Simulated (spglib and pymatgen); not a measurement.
```
CaZrGeO5
1.0
    5.67178     0.00000     0.00000
   -1.72106     5.55891     0.00000
   -1.57174    -2.41464     6.97297
Ca Zr Ge O
2 2 2 10
Direct
  0.84240   0.17673   0.22182
  0.15760   0.82327   0.77818
  0.50000   0.50000   0.50000
  0.50000   0.50000   0.00000
  0.81630   0.17549   0.74948
  0.18370   0.82451   0.25052
  0.40186   0.57582   0.74971
  0.59814   0.42418   0.25029
  0.10695   0.24629   0.93415
  0.89305   0.75371   0.06585
  0.77928   0.87664   0.59569
  0.22072   0.12336   0.40431
  0.18504   0.60670   0.37803
  0.81496   0.39330   0.62197
  0.42082   0.83457   0.12712
  0.57918   0.16543   0.87288
```

Q: Compute the reciprocal basis b1, b2, b3 (a_i·b_j = 2π δ_ij).

A: rows in 1/Å:
```
1.1078  0.3430  0.3685
0.0000  1.1303  0.3914
0.0000  0.0000  0.9011
```

Zone volume 1.128 Å⁻³.

Q: How many irreducible k-points remain of a Γ-centred 5×4×4 mesh, with time reversal?

A: 42 of 80.

Coordinates from mp-644295 of the Materials Project (computed, not measured). By spglib and pymatgen, symprec 0.01 Å.
